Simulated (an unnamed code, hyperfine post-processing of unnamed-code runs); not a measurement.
# Li2MnF4: working out a paramagnetic 7Li shift

A spin-polarised calculation (DFT, PBEsol+U, plane-wave PAW, default files (PAW set soft_2), collinear spin, scalar-relativistic; the unnamed code) with all Mn moments parallel (S = 2.5 each) puts a spin density ρ↑ − ρ↓ of 0.006241 e/Å³, counted along the moments, at one Li nucleus (7 Mn through links of 80 to 153° (9)). Take g = 2, spin-only moments and Θ = 0 K (a pure Curie law); γ/2π of 7Li is 16.5483 MHz/T.

**Task.** Find the contact field, the hyperfine constant and the contact shift at 320 K and 360 K, supposing that the crystal is a paramagnet with these local moments at both.

1. A spin density ρ_s carries a moment density μB ρ_s, and the contact field is B_c = (2μ₀/3) μB ρ_s. For 1 e/Å³ that is 7.769 T, so B_c = 0.04849 T.

2. With H = A S·I summed over the ions, A = γB_c/(2πS) = 16.5483 × 0.04849 / 2.5 = 0.321 MHz.

3. In a field B0 the paramagnet reaches only a fraction of saturation, M/M_sat = g μB (S + 1) B0 / [3 k_B (T − Θ)]. At 320 K this is 4.8979e-03 per tesla, or 1.15 % at 2.35 T.

4. The shift is that fraction of B_c over B0, so B0 drops out: δ = 0.04849 × 4.8979e-03 × 10⁶ = 237 ppm at 320 K.

5. At 360 K it scales by (320 − Θ)/(360 − Θ) = 0.889, to 211 ppm.

6. The sign says that the spin at the nucleus is parallel to the Mn moments, as where half-filled orbitals delocalise onto the site. Over this level and the 2 others of the session's ladder with the same moment and an open gap (any hybrids aside), the field runs from 0.0364 to 0.0485 T. Orbital and pseudocontact parts are not included.

Wall times in the study that this comes from, which may hold more runs than are used here (unnamed code, Li2MnF4, 14 atoms, k-mesh 5×5×5), all on 4 threads of Arm Neoverse N1, shared host:

| run | level | cutoff | runs | wall time |
| --- | --- | --- | --- | --- |
| relaxation of atoms and fields at the nuclei | PBEsol+U, spin-polarised | 420 eV | 1 | 2.4 min |
| SCF and fields at the nuclei | PBEsol+U, spin-polarised | 420 eV | 4 | 45 to 50 s each |
| SCF and fields at the nuclei | r2SCAN, spin-polarised | 500 eV | 1 | 88 s |
| SCF and fields at the nuclei (altered settings) | PBEsol+U, spin-polarised | 420 eV | 2 | 38 to 41 s each |

[Hosts, paths, dates, database ids (printed as entryN), source tags and the programs' standing remarks are cut or masked in the printed files.]
